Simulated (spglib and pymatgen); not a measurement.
## Hf4Fe4Ge7: a form to analyse

Space group I4/mmm (No. 139); a = b = 13.362 Å, c = 5.141 Å, α = β = γ = 90.00°

```csv
atom,site,symmetry,x,y,z
Hf,8h,m.2m,0.1387,0.1387,0.0000
Hf,8j,m2m.,0.0000,0.1924,0.5000
Fe,16k,..2,0.1481,0.3518,0.2500
Ge,8h,m.2m,0.2953,0.2953,0.0000
Ge,8i,m2m.,0.0000,0.2853,0.0000
Ge,8j,m2m.,0.0946,0.5000,0.0000
Ge,4e,4mm,0.0000,0.0000,0.2477
```

Primitive lattice vectors (Å):
```
-6.6810   6.6810   2.5704
 6.6810  -6.6810   2.5704
 6.6810   6.6810  -2.5704
```

Question: Compute the reciprocal basis b1, b2, b3 (a_i·b_j = 2π δ_ij).

Answer: rows in 1/Å:
```
0.0000  0.4702  1.2222
0.4702  0.0000  1.2222
0.4702  0.4702  0.0000
```

Zone volume 0.5405 Å⁻³.

Question: Reduce the Γ-centred 6×6×6 Monkhorst–Pack mesh by symmetry and time reversal: how many points are left?

Answer: 30 of 216.

Structure: Materials Project mp-1194083, relaxed with DFT. By spglib and pymatgen, symprec 0.01 Å.
